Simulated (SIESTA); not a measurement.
Worked example: self-consistent single point of LiAgF4 (C2/c, 12 atoms in the cell) in SIESTA.

Level of theory: GGA PBEsol, numerical atomic orbitals TZP, PseudoDojo PBEsol standard norm-conserving potentials (rewritten from UPF to PSML) (SIESTA).

```yaml
crystal:
  lattice:
    - [5.40541, -2.90827, 0.00000]
    - [5.40541, 2.90827, 0.00000]
    - [-1.86264, 0.00000, 4.48441]
  atoms:
    - { symbol: Li, position: [0.82691, 0.17309, 0.75000] }
    - { symbol: Li, position: [0.17309, 0.82691, 0.25000] }
    - { symbol: Ag, position: [0.00000, 0.50000, 0.50000] }
    - { symbol: Ag, position: [0.50000, 0.00000, 0.00000] }
    - { symbol: F, position: [0.75935, 0.49855, 0.67040] }
    - { symbol: F, position: [0.24065, 0.50145, 0.32960] }
    - { symbol: F, position: [0.50145, 0.24065, 0.82960] }
    - { symbol: F, position: [0.49855, 0.75935, 0.17040] }
    - { symbol: F, position: [0.99412, 0.78878, 0.82808] }
    - { symbol: F, position: [0.00588, 0.21122, 0.17192] }
    - { symbol: F, position: [0.21122, 0.00588, 0.67192] }
    - { symbol: F, position: [0.78878, 0.99412, 0.32808] }
```

Reference input (self-consistent single point, DFT, GGA PBEsol, numerical atomic orbitals TZP, PseudoDojo PBEsol standard norm-conserving potentials (rewritten from UPF to PSML)): XC.functional = GGA; XC.authors = PBEsol; potentials = PseudoDojo PBEsol standard; PAO.BasisSize = TZP; PAO.EnergyShift = 0.01 Ry; MeshCutoff = 350 Ry; kgrid.MonkhorstPack = 4 4 4; OccupationFunction = FD; ElectronicTemperature = 10 K; PAO.Polarization.NonPerturbative = true; MaxSCFIterations = 150; SCF.Mixer.Method = Pulay. This run's input differs from it in these lines:

```diff
@@ -38,3 +38,3 @@
 PAO.Polarization.NonPerturbative true
-MeshCutoff                   350 Ry
+MeshCutoff                   175 Ry
 %block kgrid.MonkhorstPack
```

Output, abridged:

```
        iscf     Eharris(eV)        E_KS(eV)     FreeEng(eV)     dDmax    Ef(eV) dHmax(eV)
   scf:    1   -13980.841319   -14105.885015   -14105.885015  2.820453 -1.519282 35.378745
   scf:    2   -14187.501290   -14155.905539   -14155.905539  0.655698 -6.117377 11.723575
   scf:    3   -14162.450656   -14161.846140   -14161.846140  0.160690 -7.349223  1.419234
   scf:    4   -14160.848696   -14161.745965   -14161.745965  0.139833 -7.004019  2.363924
   scf:    5   -14162.226525   -14162.137588   -14162.137588  0.036822 -7.389801  0.153089
   scf:    6   -14162.129627   -14162.136806   -14162.136806  0.008037 -7.315820  0.266514
   scf:    7   -14162.142204   -14162.142608   -14162.142608  0.010368 -7.336461  0.089020
   scf:    8   -14162.143849   -14162.143390   -14162.143390  0.001105 -7.337094  0.048956
   scf:    9   -14162.143754   -14162.143668   -14162.143668  0.002024 -7.332572  0.007025
   scf:   10   -14162.143647   -14162.143666   -14162.143666  0.000220 -7.332757  0.008914
   scf:   11   -14162.143675   -14162.143673   -14162.143673  0.000115 -7.332812  0.000494
   scf:   12   -14162.143673   -14162.143673   -14162.143673  0.000055 -7.332814  0.000520
SCF Convergence by DM+H criterion
max |DM_out - DM_in|         :     0.0000552884
max |H_out - H_in|      (eV) :     0.0005195881
SCF cycle converged after 12 iterations

Using DM_out to compute the final energy and forces

siesta: E_KS(eV) =           -14162.1437

siesta: E_KS - E_eggbox =    -14162.1437

siesta: Atomic forces (eV/Ang):
     1    0.000000    0.048799    0.000000
     2    0.000000   -0.048799   -0.000000
     3   -0.000000   -0.000001   -0.000000
     4    0.000000    0.000000   -0.000000
     5   -0.389359    0.257468    0.175253
     6    0.389360   -0.257467   -0.175253
     7    0.389359    0.257468   -0.175253
     8   -0.389359   -0.257468    0.175253
     9    0.177507    0.213398    0.323752
    10   -0.177507   -0.213398   -0.323751
    11   -0.177507    0.213398   -0.323751
   [... lines left out ...]
siesta: FreeEng =    -14162.143673
   [... lines left out ...]
siesta:    -0.007974    0.000000    0.002502
siesta:     0.000000    0.008924   -0.000000
siesta:     0.002501   -0.000000   -0.001855

siesta: Cell volume =        140.993395 Ang**3

siesta: Pressure (static):
siesta:                Solid            Molecule  Units
siesta:           0.00000329          0.00002321  Ry/Bohr**3
siesta:           0.00030198          0.00213145  eV/Ang**3
siesta:           0.48381814          3.41495176  kBar
```

The run converged in 12 iterations. Against the reference run the free energy goes down by 9.5 meV/atom, the pressure goes from -0.14 to 0.05 GPa, the largest force hardly changes (0.504 to 0.499 eV/Å) and the gap on the mesh moves little (1.198 to 1.200 eV).

The starting cell comes from a database of computed structures (which also holds hypothetical and non-ambient phases and stackings), without a prior relaxation at this level. Values carry the incompleteness of an atom-centred basis.

Cost on one core of a shared machine: roughly 50 s.
